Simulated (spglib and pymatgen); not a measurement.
Film: La3Si2, P4/mbm (No. 127), a = b = 7.9560 Å, c = 4.4590 Å, α = β = γ = 90.00°.

Substrate: Ge, Fd-3m, origin choice 1 (No. 227), a = b = c = 5.6749 Å, α = β = γ = 90.00°; face (111).

### Question
How well do low-index faces of La3Si2 match Ge (111)? Give a small common cell within about 3 % in length and 1 % in angle.

### Answer
One answer among several that fit: lattice matching after Zur and McGill, cells up to 250 Å², about 3 % in length and 1 % in angle, strain as put on the film; geometry alone, chemistry at the interface ignored.

```csv
film face,film meshes,substrate meshes,area (Å²),side 1 (Å),side 2 (Å),angle (°),strain 1 (%),strain 2 (%)
(001),none,–,–,–,–,–,–,–
(100),none,–,–,–,–,–,–,–
(110),none,–,–,–,–,–,–,–
(101),3,16,223.1,8.03,27.80,90.0,+0.9,+1.6
```

Ge: The structure is the DFT-relaxed one (GGA, GGA+U or r2SCAN) of Materials Project entry mp-32.

Structure: Materials Project mp-10162, relaxed with DFT. Worked out with spglib and pymatgen to 0.01 Å.
